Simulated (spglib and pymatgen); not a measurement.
Space group Fd-3m, origin choice 1 (No. 227); a = 7.680 Å, b = 7.680 Å, c = 7.680 Å, α = 90.00°, β = 90.00°, γ = 90.00°

```json
[
 {"atom": "La", "site": "8a", "symmetry": "-43m", "x": "0.0000", "y": "0.0000", "z": "0.0000"},
 {"atom": "Ru", "site": "16d", "symmetry": ".-3m", "x": "0.6250", "y": "0.6250", "z": "0.6250"}
]
```

In the conventional cell, repeated periodically, the Ru atom at (0.6250, 0.6250, 0.6250) of the first cell is removed; no atom relaxes.

Task: Which space group has the crystal after this change?

Result: Trigonal, point group -3m (order 12, from 48), Pearson symbol hR23. (No energy is implied.) Sites in one of the equivalent settings:

Space group R-3m, hexagonal axes (No. 166); a = b = 10.8618 Å, c = 13.3030 Å, α = β = 90.00°, γ = 120.00°

```csv
atom,site,symmetry,x,y,z
La,6c,3m,0.0000,0.0000,0.1250
La,18h,.m,0.5000,0.5000,0.1250
Ru,18f,.2,0.0000,0.2500,0.0000
Ru,18h,.m,0.1667,0.0833,0.3333
Ru,9d,.2/m,0.5000,0.5000,0.5000
```

Coordinates from mp-2019 of the Materials Project (computed, not measured). Analysis: spglib and pymatgen, 0.01 Å.
